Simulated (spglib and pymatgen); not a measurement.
# PmRh3 in Pm-3m

Space group Pm-3m (No. 221); a = b = c = 4.072 Å, α = β = γ = 90.00°

| atom | site | symmetry | x | y | z |
|---|---|---|---|---|---|
| Pm | 1a | m-3m | 0.0000 | 0.0000 | 0.0000 |
| Rh | 3c | 4/mm.m | 0.0000 | 0.5000 | 0.5000 |

The cell is strained by -2 % along [001]; perpendicular directions and fractional coordinates are kept.

Problem. Which space group has the crystal after this change?

Solution. Tetragonal, point group 4/mmm (order 16, from 48), Pearson symbol tP4. (No energy is implied.) Sites in one of the equivalent settings:

Space group P4/mmm (No. 123); a = b = 4.072 Å, c = 3.991 Å, α = β = γ = 90.00°

```csv
atom,site,symmetry,x,y,z
Pm,1a,4/mmm,0.0000,0.0000,0.0000
Rh,2e,mmm.,0.0000,0.5000,0.5000
Rh,1c,4/mmm,0.5000,0.5000,0.0000
```

Coordinates from mp-862959 of the Materials Project (computed, not measured). (spglib and pymatgen; tolerance 0.01 Å.)
